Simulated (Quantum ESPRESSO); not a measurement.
# TmRh3C: parallel moments in the primitive cell

Aim: the moments that TmRh3C holds when they start parallel.

Calculated with Quantum ESPRESSO 7.5; PBE with U = 4.8 eV on Tm f (atomic projectors); plane waves with SSSP 1.3 efficiency PBE potentials, no spin-orbit coupling.

## (1) Starting point

The structure is cubic, space group Pm-3m (No. 221). The conventional cell has a = 4.126 Å, b = 4.126 Å, c = 4.126 Å, α = 90.00°, β = 90.00°, γ = 90.00°. Tm has 12 Rh at 2.92 Å nearest. Rh has 2 C at 2.06 Å and 4 Tm at 2.92 Å and 8 Rh at 2.92 Å nearest. Nearest to C lie 6 Rh at 2.06 Å. Farther neighbours are not listed.

The cell comes from Materials Project 2023-11-01, a database of computed structures, and need not be the stable phase.

## (2) Run 1, typed as ferro +

The signs are those of the starting moments on the seeded atoms, the atoms that are given a moment.

pw.in

```
&CONTROL
  calculation = 'scf'
  prefix = 'pwscf'
  outdir = './tmp'
  pseudo_dir = './pseudo'
  disk_io = 'nowf'
/
&SYSTEM
  ibrav = 0
  celldm(1) = 8
  nat = 5
  ntyp = 3
  ecutwfc = 60
  ecutrho = 400
  nbnd = 51
  occupations = 'smearing'
  smearing = 'fd'
  degauss = 0.00073499
  nspin = 2
  starting_magnetization(1) = 0.087
  starting_magnetization(2) = 0
  starting_magnetization(3) = 0
/
&ELECTRONS
  conv_thr = 1d-08
  electron_maxstep = 150
  mixing_beta = 0.3
/
ATOMIC_SPECIES
Tm    168.9342 Tm.paw.z_23.atompaw.wentzcovitch.v1.2.upf
Rh    102.9055 Rh_ONCV_PBE-1.0.oncvpsp.upf
C      12.0110 C.pbe-n-kjpaw_psl.1.0.0.UPF
CELL_PARAMETERS alat
   0.9746336635886    0.0000000000000    0.0000000000000
   0.0000000000000    0.9746336635886    0.0000000000000
   0.0000000000000    0.0000000000000    0.9746336635886
ATOMIC_POSITIONS crystal
Tm      0.0000000000    0.0000000000    0.0000000000
Rh      0.0000000000    0.5000000000    0.5000000000
Rh      0.5000000000    0.5000000000    0.0000000000
Rh      0.5000000000    0.0000000000    0.5000000000
C       0.5000000000    0.5000000000    0.5000000000
K_POINTS automatic
8 8 8 0 0 0
HUBBARD {atomic}
U Tm-4f 4.8000
```

Started as:

```console
OMP_NUM_THREADS=1 mpirun -n 4 pw.x -nk 4 -in pw.in > pw.out
```

The program printed:

```text
Program PWSCF v.7.5 starts

     file Tm.paw.z_23.atompaw.wentzcovitch.v1.2.upf: wavefunction(s)  6S 0P 5D 0D 4F 0F renormalized
     file C.pbe-n-kjpaw_psl.1.0.0.UPF: wavefunction(s)  2S 2P renormalized
     Message from routine setup:
     using ibrav=0 with symmetry is DISCOURAGED, use correct ibrav instead

     K-points division:     npool     =       4
     Subspace diagonalization in iterative solution of the eigenvalue problem:

     G-vector sticks info
     --------------------
     sticks:   dense  smooth     PW     G-vecs:    dense   smooth      PW
     Sum        1933    1161    349                63989    29711    4801

     Using Slab Decomposition

     bravais-lattice index     =            0
     lattice parameter (alat)  =       8.0000  a.u.
     unit-cell volume          =     474.0173 (a.u.)^3
     number of atoms/cell      =            5
     number of atomic types    =            3
     number of electrons       =        78.00
     number of Kohn-Sham states=           51
     kinetic-energy cutoff     =      60.0000  Ry
     charge density cutoff     =     400.0000  Ry
     scf convergence threshold =      1.0E-08
     mixing beta               =       0.3000
     number of iterations used =            8  plain     mixing
     Exchange-correlation= SLA  PW   PBX  PBC
                           (   1   4   3   4   0   0   0)
     Hubbard projectors: atomic
     Hubbard parameters of DFT+U (Dudarev formulation) in eV:
     U(Tm-4f) =  4.8000

     Internal variables: lda_plus_u =T, lda_plus_u_kind = 0

     Internal variables: orbital_resolved =F, hub_pot_fix =F, apply_U = F

     celldm(1)=   8.000000  celldm(2)=   0.000000  celldm(3)=   0.000000
     celldm(4)=   0.000000  celldm(5)=   0.000000  celldm(6)=   0.000000

     crystal axes: (cart. coord. in units of alat)
               a(1) = (   0.974634   0.000000   0.000000 )
               a(2) = (   0.000000   0.974634   0.000000 )
               a(3) = (   0.000000   0.000000   0.974634 )

     reciprocal axes: (cart. coord. in units 2 pi/alat)
               b(1) = (  1.026027  0.000000  0.000000 )
               b(2) = (  0.000000  1.026027  0.000000 )
               b(3) = (  0.000000  0.000000  1.026027 )

     PseudoPot. # 1 for Tm read from file:
     Tm.paw.z_23.atompaw.wentzcovitch.v1.2.upf
     Pseudo is Projector augmented-wave + core cor, Zval = 23.0
     Generated using ATOMPAW code
     Shape of augmentation charge: BESSEL
     Using radial grid of 1116 points,  8 beta functions with:
                l(1) =   0
                l(2) =   0
                l(3) =   1
                l(4) =   1
                l(5) =   2
                l(6) =   2
                l(7) =   3
                l(8) =   3
     Q(r) pseudized with 0 coefficients

     PseudoPot. # 2 for Rh read from file:
     Rh_ONCV_PBE-1.0.oncvpsp.upf
     Pseudo is Norm-conserving, Zval = 17.0
     Generated using ONCVPSP code by D. R. Hamann
     Using radial grid of 1442 points,  6 beta functions with:
                l(1) =   0
                l(2) =   0
                l(3) =   1
                l(4) =   1
                l(5) =   2
                l(6) =   2

     PseudoPot. # 3 for C  read from file:
     C.pbe-n-kjpaw_psl.1.0.0.UPF
     Pseudo is Projector augmented-wave + core cor, Zval =  4.0
     Generated using "atomic" code by A. Dal Corso  v.5.1
     Shape of augmentation charge: PSQ
     Using radial grid of 1073 points,  4 beta functions with:
                l(1) =   0
                l(2) =   0
                l(3) =   1
                l(4) =   1
     Q(r) pseudized with 0 coefficients

     atomic species   valence    mass     pseudopotential
     Tm               23.00   168.93420     Tm( 1.00)
     Rh               17.00   102.90550     Rh( 1.00)
     C                 4.00    12.01100     C ( 1.00)

     Starting magnetic structure
     atomic species   magnetization
     Tm              0.087
     Rh              0.000
     C               0.000

     48 Sym. Ops., with inversion, found

   Cartesian axes

     site n.     atom                  positions (alat units)
         1        Tm     tau(   1) = (   0.0000000   0.0000000   0.0000000  )
         2        Rh     tau(   2) = (   0.0000000   0.4873168   0.4873168  )
         3        Rh     tau(   3) = (   0.4873168   0.4873168   0.0000000  )
         4        Rh     tau(   4) = (   0.4873168   0.0000000   0.4873168  )
         5        C      tau(   5) = (   0.4873168   0.4873168   0.4873168  )

     number of k points=    35  Fermi-Dirac smearing, width (Ry)=  0.0007
                       cart. coord. in units 2pi/alat
        k(    1) = (   0.0000000   0.0000000   0.0000000), wk =   0.0019531
        k(    2) = (   0.0000000   0.0000000   0.1282533), wk =   0.0117188
        k(    3) = (   0.0000000   0.0000000   0.2565066), wk =   0.0117188
        k(    4) = (   0.0000000   0.0000000   0.3847600), wk =   0.0117188
        k(    5) = (   0.0000000   0.0000000  -0.5130133), wk =   0.0058594
        [... 30 further k-points ...]

     Dense  grid:    63989 G-vectors     FFT dimensions: (  50,  50,  50)

     Smooth grid:    29711 G-vectors     FFT dimensions: (  40,  40,  40)

     Check: negative core charge=   -0.000002
     Generating pointlists ...
     new r_m :   0.2843 (alat units)  2.2743 (a.u.) for type    1
     new r_m :   0.2010 (alat units)  1.6081 (a.u.) for type    2
     new r_m :   0.2010 (alat units)  1.6081 (a.u.) for type    3

     Initial potential from superposition of free atoms

     starting charge      77.9943, renormalised to      78.0000

     STARTING HUBBARD OCCUPATIONS:

     =================== HUBBARD OCCUPATIONS ===================
     ------------------------ ATOM    1 ------------------------
     Tr[ns(  1)] (up, down, total) =   7.00000  5.00000 12.00000
     Atomic magnetic moment for atom   1 =   2.00000
     [... lines left out ...]
     Number of occupied Hubbard levels =   12.0000

     Atomic wfc used for Hubbard projectors are NOT orthogonalized

     Starting wfcs are   66 randomized atomic wfcs
     Checking if some PAW data can be deallocated...

     Self-consistent Calculation

     iteration #  1     ecut=    60.00 Ry     beta= 0.30
     Davidson diagonalization with overlap
     ethr =  1.00E-02,  avg # of iterations =  4.6

     =================== HUBBARD OCCUPATIONS ===================
     ------------------------ ATOM    1 ------------------------
     Tr[ns(  1)] (up, down, total) =   6.99803  6.98649 13.98451
     Atomic magnetic moment for atom   1 =   0.01154
     [... lines left out ...]
     Number of occupied Hubbard levels =   13.9845

     total energy              =   -1614.34474721 Ry
     estimated scf accuracy    <       1.81370061 Ry

     total magnetization       =     0.11 Bohr mag/cell
     absolute magnetization    =     0.14 Bohr mag/cell

     iteration #  2     ecut=    60.00 Ry     beta= 0.30
     Davidson diagonalization with overlap
     ethr =  2.33E-03,  avg # of iterations =  3.2

     total energy              =   -1611.48643451 Ry
     estimated scf accuracy    <     110.86769157 Ry

     total magnetization       =     0.17 Bohr mag/cell
     absolute magnetization    =     0.18 Bohr mag/cell

     iteration #  3     ecut=    60.00 Ry     beta= 0.30
     Davidson diagonalization with overlap
     ethr =  2.33E-03,  avg # of iterations =  3.1

     total energy              =   -1615.41790978 Ry
     estimated scf accuracy    <       0.56365143 Ry

     total magnetization       =     0.54 Bohr mag/cell
     absolute magnetization    =     0.55 Bohr mag/cell

     [... further iterations left out ...]

     iteration # 26     ecut=    60.00 Ry     beta= 0.30
     Davidson diagonalization with overlap
     ethr =  4.81E-08,  avg # of iterations =  1.0

     total energy              =   -1615.57966580 Ry
     estimated scf accuracy    <       0.00005452 Ry

     total magnetization       =     1.89 Bohr mag/cell
     absolute magnetization    =     1.94 Bohr mag/cell

     iteration # 27     ecut=    60.00 Ry     beta= 0.30
     Davidson diagonalization with overlap
     ethr =  4.81E-08,  avg # of iterations =  1.0

     total energy              =   -1615.57967108 Ry
     estimated scf accuracy    <       0.00000047 Ry

     total magnetization       =     1.90 Bohr mag/cell
     absolute magnetization    =     1.95 Bohr mag/cell

     iteration # 28     ecut=    60.00 Ry     beta= 0.30
     Davidson diagonalization with overlap
     ethr =  6.08E-10,  avg # of iterations =  2.7

     total energy              =   -1615.57967116 Ry
     estimated scf accuracy    <       0.00000045 Ry

     total magnetization       =     1.90 Bohr mag/cell
     absolute magnetization    =     1.95 Bohr mag/cell

     iteration # 29     ecut=    60.00 Ry     beta= 0.30
     Davidson diagonalization with overlap
     ethr =  5.83E-10,  avg # of iterations =  1.0

     Magnetic moment per site  (integrated on atomic sphere of radius R)
     atom   1 (R=0.284)  charge= 20.8543  magn=  1.6755
     atom   2 (R=0.201)  charge= 12.9772  magn=  0.0688
     atom   3 (R=0.201)  charge= 12.9772  magn=  0.0688
     atom   4 (R=0.201)  charge= 12.9772  magn=  0.0688
     atom   5 (R=0.201)  charge=  3.2380  magn= -0.0097

     End of self-consistent calculation

     =================== HUBBARD OCCUPATIONS ===================
     ------------------------ ATOM    1 ------------------------
     Tr[ns(  1)] (up, down, total) =   6.99676  5.34584 12.34260
     Atomic magnetic moment for atom   1 =   1.65092
     [... lines left out ...]
     Number of occupied Hubbard levels =   12.3426

     [... lines left out ...]
     the Fermi energy is    20.5651 ev

!    total energy              =   -1615.57967119 Ry
     estimated scf accuracy    <          4.1E-09 Ry
     smearing contrib. (-TS)   =      -0.00058341 Ry
     internal energy E=F+TS    =   -1615.57908778 Ry

     The total energy is F=E-TS. E is the sum of the following terms:
     one-electron contribution =    -407.69921791 Ry
     hartree contribution      =     235.20819181 Ry
     xc contribution           =    -106.38506773 Ry
     ewald contribution        =    -842.57920874 Ry
     Hubbard energy            =       0.13223574 Ry
     one-center paw contrib.   =    -494.25602095 Ry

     total magnetization       =     1.90 Bohr mag/cell
     absolute magnetization    =     1.95 Bohr mag/cell

     convergence has been achieved in  29 iterations

=------------------------------------------------------------------------------=
   JOB DONE.
=------------------------------------------------------------------------------=
```

It took 2.2 min on 4 MPI ranks of Intel Xeon 6975P-C (Granite Rapids), shared host; peak memory 1.2 GiB.

Spin moment in the atom's sphere by atom:

```tsv
atom	spin moment in the atom's sphere (μB)
Tm1	1.68
Rh2	0.07
Rh3	0.07
Rh4	0.07
C5	-0.01
```

Read from the output:

- smearing term TS: 0.007938 eV
- magnetization: 1.896 μB
- absolute magnetization: 1.951 μB
- final state: ferromagnetic

## (3) Run 2 (no spin polarisation)

Changes to pw.in since step 2:

```diff
@@ -14,3 +14,3 @@
   ecutrho = 400
-  nbnd = 51
+  nbnd = 50
   occupations = 'smearing'
@@ -18,6 +18,2 @@
   degauss = 0.00073499
-  nspin = 2
-  starting_magnetization(1) = 0.087
-  starting_magnetization(2) = 0
-  starting_magnetization(3) = 0
 /
```

The program printed:

```text
[banner, memory and clock lines left out]
Program PWSCF v.7.5 starts

     file Tm.paw.z_23.atompaw.wentzcovitch.v1.2.upf: wavefunction(s)  6S 0P 5D 0D 4F 0F renormalized
     file C.pbe-n-kjpaw_psl.1.0.0.UPF: wavefunction(s)  2S 2P renormalized
     Message from routine setup:
     using ibrav=0 with symmetry is DISCOURAGED, use correct ibrav instead

     bravais-lattice index     =            0
     lattice parameter (alat)  =       8.0000  a.u.
     unit-cell volume          =     474.0173 (a.u.)^3
     number of atoms/cell      =            5
     number of atomic types    =            3
     number of electrons       =        78.00
     number of Kohn-Sham states=           50
     kinetic-energy cutoff     =      60.0000  Ry
     charge density cutoff     =     400.0000  Ry
     scf convergence threshold =      1.0E-08
     mixing beta               =       0.3000
     number of iterations used =            8  plain     mixing
     Exchange-correlation= SLA  PW   PBX  PBC
                           (   1   4   3   4   0   0   0)
     Hubbard projectors: atomic
     Hubbard parameters of DFT+U (Dudarev formulation) in eV:
     U(Tm-4f) =  4.8000

     Internal variables: lda_plus_u =T, lda_plus_u_kind = 0

     Internal variables: orbital_resolved =F, hub_pot_fix =F, apply_U = F

     celldm(1)=   8.000000  celldm(2)=   0.000000  celldm(3)=   0.000000
     celldm(4)=   0.000000  celldm(5)=   0.000000  celldm(6)=   0.000000

     crystal axes: (cart. coord. in units of alat)
               a(1) = (   0.974634   0.000000   0.000000 )
               a(2) = (   0.000000   0.974634   0.000000 )
               a(3) = (   0.000000   0.000000   0.974634 )

     reciprocal axes: (cart. coord. in units 2 pi/alat)
               b(1) = (  1.026027  0.000000  0.000000 )
               b(2) = (  0.000000  1.026027  0.000000 )
               b(3) = (  0.000000  0.000000  1.026027 )

     PseudoPot. # 1 for Tm read from file:
     Tm.paw.z_23.atompaw.wentzcovitch.v1.2.upf
     Pseudo is Projector augmented-wave + core cor, Zval = 23.0

     PseudoPot. # 2 for Rh read from file:
     Rh_ONCV_PBE-1.0.oncvpsp.upf
     Pseudo is Norm-conserving, Zval = 17.0

     PseudoPot. # 3 for C  read from file:
     C.pbe-n-kjpaw_psl.1.0.0.UPF
     Pseudo is Projector augmented-wave + core cor, Zval =  4.0

     atomic species   valence    mass     pseudopotential
     Tm               23.00   168.93420     Tm( 1.00)
     Rh               17.00   102.90550     Rh( 1.00)
     C                 4.00    12.01100     C ( 1.00)

     48 Sym. Ops., with inversion, found

   Cartesian axes

     site n.     atom                  positions (alat units)
         1        Tm     tau(   1) = (   0.0000000   0.0000000   0.0000000  )
         2        Rh     tau(   2) = (   0.0000000   0.4873168   0.4873168  )
         3        Rh     tau(   3) = (   0.4873168   0.4873168   0.0000000  )
         4        Rh     tau(   4) = (   0.4873168   0.0000000   0.4873168  )
         5        C      tau(   5) = (   0.4873168   0.4873168   0.4873168  )

     number of k points=    35  Fermi-Dirac smearing, width (Ry)=  0.0007
                       cart. coord. in units 2pi/alat
        k(    1) = (   0.0000000   0.0000000   0.0000000), wk =   0.0039062
        k(    2) = (   0.0000000   0.0000000   0.1282533), wk =   0.0234375
        k(    3) = (   0.0000000   0.0000000   0.2565066), wk =   0.0234375
        k(    4) = (   0.0000000   0.0000000   0.3847600), wk =   0.0234375
        k(    5) = (   0.0000000   0.0000000  -0.5130133), wk =   0.0117188
        [... 30 further k-points ...]

     Dense  grid:    63989 G-vectors     FFT dimensions: (  50,  50,  50)

     Smooth grid:    29711 G-vectors     FFT dimensions: (  40,  40,  40)

     Check: negative core charge=   -0.000002

     Initial potential from superposition of free atoms

     starting charge      77.9943, renormalised to      78.0000

     STARTING HUBBARD OCCUPATIONS:

     =================== HUBBARD OCCUPATIONS ===================
     ------------------------ ATOM    1 ------------------------
     Tr[ns(  1)] =  12.00000
     [... lines left out ...]
     Number of occupied Hubbard levels =   12.0000

     Atomic wfc used for Hubbard projectors are NOT orthogonalized

     Starting wfcs are   66 randomized atomic wfcs
     Checking if some PAW data can be deallocated...

     Self-consistent Calculation

     iteration #  1     ecut=    60.00 Ry     beta= 0.30
     Davidson diagonalization with overlap
     ethr =  1.00E-02,  avg # of iterations =  3.8

     =================== HUBBARD OCCUPATIONS ===================
     ------------------------ ATOM    1 ------------------------
     Tr[ns(  1)] =  13.98975
     [... lines left out ...]
     Number of occupied Hubbard levels =   13.9897

     total energy              =   -1614.35419246 Ry
     estimated scf accuracy    <       1.73800629 Ry

     iteration #  2     ecut=    60.00 Ry     beta= 0.30
     Davidson diagonalization with overlap
     ethr =  2.23E-03,  avg # of iterations =  3.3

     total energy              =   -1611.58283041 Ry
     estimated scf accuracy    <     110.65703112 Ry

     [... further iterations left out ...]

     iteration # 28     ecut=    60.00 Ry     beta= 0.30
     Davidson diagonalization with overlap
     ethr =  2.08E-11,  avg # of iterations =  1.0

     total energy              =   -1615.44753163 Ry
     estimated scf accuracy    <       0.00000001 Ry

     iteration # 29     ecut=    60.00 Ry     beta= 0.30
     Davidson diagonalization with overlap
     ethr =  1.47E-11,  avg # of iterations =  1.0

     End of self-consistent calculation

     =================== HUBBARD OCCUPATIONS ===================
     ------------------------ ATOM    1 ------------------------
     Tr[ns(  1)] =  12.71785
     [... lines left out ...]
     Number of occupied Hubbard levels =   12.7179
     [... lines left out ...]
     the Fermi energy is    20.1878 ev

!    total energy              =   -1615.44753162 Ry
     estimated scf accuracy    <          1.3E-09 Ry
     smearing contrib. (-TS)   =      -0.00107275 Ry
     internal energy E=F+TS    =   -1615.44645887 Ry

     The total energy is F=E-TS. E is the sum of the following terms:
     one-electron contribution =    -409.92996043 Ry
     hartree contribution      =     237.12091894 Ry
     xc contribution           =    -106.51154320 Ry
     ewald contribution        =    -842.57920874 Ry
     Hubbard energy            =       0.20153204 Ry
     one-center paw contrib.   =    -493.74819749 Ry

     convergence has been achieved in  29 iterations
```

The job ended after 64 s (4 MPI ranks; peak memory 1.1 GiB; 4.3 min of CPU time).

Numbers from this step:

```yaml
smearing_term_ts: 0.01460 eV
final_state: non-magnetic (no spin polarisation)
```

## (4) Energies of the orders

An order is kept where moments of 0.15 μB or more survive with the typed signs; meshes match where a doubled cell samples the same k points as the first cell.

Orders:

```tsv
start	final state	typed order kept	energy over the lowest (meV a seeded atom)	largest site moment (μB)	net moment (μB a cell of the first run)	mesh matched	CPU time (s)
ferro +	ferromagnetic	yes	0	1.675	1.896	yes	519.9
no spin polarisation	non-magnetic	-	1798	0	0	yes	255.8
```

## (5) Occupations of the corrected shells in the lowest state

Occupations of the Hubbard shells:

```tsv
block	type	shell	spin	electrons	occupation numbers
1	Tm	4f	up	6.997	0.999 0.999 0.999 0.999 1.000 1.000 1.000
1	Tm	4f	down	5.346	0.450 0.450 0.450 0.999 0.999 0.999 0.999
```

## (6) Outcome

```json
{"state found": "ferromagnetic (from ferro +)", "largest site moment": "1.68 μB", "state without moments (under the same U)": "1798 meV a seeded atom higher"}
```

What this shows: Under a U the spinless run pays the Hubbard penalty of a partly filled shell, so its energy overstates what forming the moments gains. No opposed start was run, so this says nothing of the order that the crystal takes. Open 4f shells have many stationary orbital fillings, so the state need not be the lowest, and spin-only moments miss the orbital part. Degenerate orbitals of a corrected shell are partly filled. Whether a state of lower symmetry lies under this one was not tested; under a U it often does.

[Logs and program files are shortened in this print: banners, set-up blocks, solver, clock and traceback lines can be left out without a mark of their own.]

[Logs are printed without paths, hosts, clocks, repeated set-up lines and the standing remarks that a program may print on its own settings, such as how far it seeks lower states.]

[Hosts, paths, dates, database ids (printed as entryN), source tags and the programs' standing remarks are cut or masked in the printed files.]

[Where a cell is said to come from a database of computed structures, the database is the Materials Project.]
